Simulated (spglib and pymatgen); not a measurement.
K$_{2}$RuO$_{4}$: a form to analyse

Space group Pnma (No. 62); a = 7.8282 Å, b = 6.1544 Å, c = 10.5099 Å, α = β = γ = 90.00°

```
atom  site  symmetry       x       y       z
----  ----  --------  ------  ------  ------
K       4c       .m.  0.4920  0.2500  0.2896
K       4c       .m.  0.1620  0.7500  0.4309
Ru      4c       .m.  0.2103  0.7500  0.0863
O       8d         1  0.2298  0.0166  0.6751
O       4c       .m.  0.0100  0.2500  0.9469
O       4c       .m.  0.1647  0.2500  0.4439
```

Task: List the strongest reflections for Cu Kα1 radiation (λ = 1.54056 Å).

Result: Simulated powder pattern, Cu Kα1, λ = 1.54056 Å (kinematic, ideal powder, no thermal factors, no anomalous dispersion; the 30 strongest lines at most, above 1 %, up to 2θ = 90°):

```
2θ (°)  I/Imax (%)          hkl
------  ----------  -----------
16.68           15        (011)
16.86           13        (002)
20.19           82        (111)
20.34           52        (102)
22.70           28        (200)
26.97           22        (210)
28.30           59        (211)
28.41           15        (202)
28.99           61        (020)
29.31          100        (013)
33.73           16        (022)
34.32           22        (203)
37.39           12        (213)
38.14          7.6        (221)
38.40           16        (311)
38.49           16        (302)
38.98           10        (114)
41.04           26        (222)
41.35          9.9        (204)
45.53           17        (223)
46.89          7.7        (124)
47.10          8.7        (115)
48.79          7.8        (410)
50.96          8.0        (231)
51.59           19        (033)
53.60          9.3        (403)
60.08           11        (040)
60.80           12        (026)
62.08           11        (423)
65.77           10  (226)+(241)
```

Coordinates from mp-17789 of the Materials Project (computed, not measured). (spglib and pymatgen; tolerance 0.01 Å.)
